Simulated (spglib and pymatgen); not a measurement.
## CrGa₄ structure problem

This cell was written in a non-standard basis with a shifted origin.

```cif
data_Cr2Ga8
_chemical_formula_sum 'Cr2 Ga8'
_space_group_name_H-M_alt 'P 1'
_space_group_IT_number 1
_cell_length_a 9.28337
_cell_length_b 9.28337
_cell_length_c 5.59808
_cell_angle_alpha 107.548
_cell_angle_beta 25.239
_cell_angle_gamma 117.036
loop_
_space_group_symop_operation_xyz
  'x, y, z'
loop_
_atom_site_label
_atom_site_type_symbol
_atom_site_fract_x
_atom_site_fract_y
_atom_site_fract_z
_atom_site_occupancy
Cr1 Cr 0.49649 0.72432 0.00094 1
Cr2 Cr 0.99649 0.22432 0.00094 1
Ga1 Ga 0.24649 0.47432 0.00094 1
Ga2 Ga 0.24649 0.47432 0.50094 1
Ga3 Ga 0.99649 0.72432 0.00094 1
Ga4 Ga 0.74649 0.97432 0.00094 1
Ga5 Ga 0.49649 0.22432 0.50094 1
Ga6 Ga 0.74649 0.97432 0.50094 1
Ga7 Ga 0.49649 0.22432 0.00094 1
Ga8 Ga 0.99649 0.72432 0.50094 1
```

### Question
What is the symmetry of this crystal? Give space group, standard cell and sites.

### Answer
Cubic, point group m-3m, Pearson symbol cI10; the primitive cell holds 5 atoms. Sites, in one of the equivalent choices of origin:

Space group Im-3m (No. 229); a = b = c = 5.598 Å, α = β = γ = 90.00°

| atom | site | symmetry | x | y | z |
|---|---|---|---|---|---|
| Cr | 2a | m-3m | 0.0000 | 0.0000 | 0.0000 |
| Ga | 8c | .-3m | 0.2500 | 0.2500 | 0.2500 |

The structure is the DFT-relaxed one (GGA, GGA+U or r2SCAN) of Materials Project entry mp-1070544. Worked out with spglib and pymatgen to 0.01 Å.
